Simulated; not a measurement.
# Direct or indirect: As2PN sheet (Pm)

```
CELL_PARAMETERS angstrom
4.47581 0.00000 0.00000
0.00000 3.23294 0.00000
0.00000 0.00000 28.23020
ATOMIC_POSITIONS crystal
As 0.71925 0.50000 0.36739
As 0.46522 0.50000 0.28578
P 0.10265 0.00000 0.29539
N 0.96756 0.00000 0.35403
```

Method: PBE, independent particles, without spin-orbit coupling, line width 0.1 eV (Gaussian). The band structure gives a fundamental gap of 0.85 eV. The spectrum of vertical transitions near the edge:

| E (eV) | absorbance (%), E ∥ x | absorbance (%), E ∥ y |
| --- | --- | --- |
| 0.36 | 0.00 | 0.00 |
| 0.48 | 0.00 | 0.00 |
| 0.60 | 0.00 | 0.00 |
| 0.72 | 0.17 | 0.00 |
| 0.84 | 1.92 | 0.03 |
| 0.96 | 3.70 | 0.17 |
| 1.08 | 3.36 | 0.41 |
| 1.20 | 2.83 | 0.79 |
| 1.32 | 2.50 | 1.73 |
| 1.44 | 2.93 | 2.89 |
| 1.56 | 3.19 | 2.77 |
| 1.68 | 2.90 | 2.21 |
| 1.80 | 3.55 | 1.90 |
| 1.92 | 6.63 | 2.39 |
| 2.04 | 10.04 | 3.74 |

**Question.** Is the gap direct or indirect, and about where do vertical transitions set in?

**Answer.** Direct: the band path has its least direct gap at the fundamental one, 0.85 eV, and the curves rise from there. Lines are broadened by 0.1 eV, which spreads the edge.

Cells made by substitution are models, which may or may not match a known phase.

Wall times of the underlying runs (PBE, As2PN, 4 atoms, k-mesh 6×8×1, cutoff 420 eV), all on 4 threads of Intel Xeon Platinum 8488C (Sapphire Rapids), shared host:

| run | dense mesh | wall time |
| --- | --- | --- |
| cell relaxation | – | 41 s |
| SCF and bands | – | 9.9 s |
| SCF and optical response | 12×14×1 | 86 s |

[Logs are printed without paths, hosts, clocks, repeated set-up lines and the standing remarks that a program may print on its own settings, such as how far it seeks lower states.]
